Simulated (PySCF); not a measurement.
Gas-phase reaction: 3 SiF₃NH₂ ⇌ N + 2 NF₃ + 3 SiH₂F

Computed with PySCF and rigid-rotor harmonic-oscillator thermochemistry at 1 bar. † marks an energy on the PBE0/def2-TZVP geometry and frequencies; other levels use their own. 6-31G* has spherical d functions here. Open shells (unrestricted): N (multiplicity 4), SiH₂F (multiplicity 2); the rest are closed-shell singlets. B3LYP is the form with VWN-RPA correlation. SiF₃NH₂, SiH₂F: computed as isolated molecules; such fragments, hydroxides, amides, oligomers or adducts are transient or little studied in the gas.

PBE0/def2-SVP† gives ΔH°(298 K) = 3283 kJ.

### Question
What do PBE/def2-TZVP†, HF/def2-TZVP†, B3LYP/6-31G* give?

### Answer
PBE/def2-TZVP†: 3300 kJ; HF/def2-TZVP†: 3310 kJ; B3LYP/6-31G*: 3272 kJ. For scale, ΔH°(298 K) is 3283 kJ at this level, 3529 kJ at ωB97M-V/def2-TZVP†, and runs from 3169 to 3663 kJ over the 20 levels computed.
